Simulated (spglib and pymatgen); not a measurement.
Space group P-1 (No. 2); a = 5.1677 Å, b = 5.9517 Å, c = 7.8761 Å, α = 79.12°, β = 70.95°, γ = 89.94°

| atom | site | symmetry | x | y | z |
|---|---|---|---|---|---|
| Li | 2i | 1 | 0.5024 | 0.2517 | 0.4989 |
| Li | 2i | 1 | 0.5010 | 0.0849 | 0.1661 |
| Li | 2i | 1 | 0.5002 | 0.5831 | 0.1666 |
| Cr | 1g | -1 | 0.0000 | 0.5000 | 0.5000 |
| Cr | 2i | 1 | 0.0005 | 0.6657 | 0.8328 |
| Fe | 1b | -1 | 0.0000 | 0.0000 | 0.5000 |
| Fe | 2i | 1 | 0.0006 | 0.1658 | 0.8337 |
| O | 2i | 1 | 0.7707 | 0.0452 | 0.3275 |
| O | 2i | 1 | 0.2255 | 0.4567 | 0.6713 |
| O | 2i | 1 | 0.2287 | 0.7892 | 0.3384 |
| O | 2i | 1 | 0.2245 | 0.2909 | 0.3388 |
| O | 2i | 1 | 0.2280 | 0.1253 | 0.0064 |
| O | 2i | 1 | 0.2255 | 0.6231 | 0.0046 |

Problem. Decompose the zone-centre vibrations into irreducible representations and say which are IR or Raman active.

Solution. Point group -1, 24 atoms in the primitive cell, 72 modes. Γ = 33Ag + 39Au. Acoustic: 3Au. IR active: 36Au. Raman active: 33Ag. Silent: none. (Labels as in phonopy's character tables, standard setting.)

Coordinates from mp-756242 of the Materials Project (computed, not measured). Analysis: spglib and pymatgen, 0.01 Å.
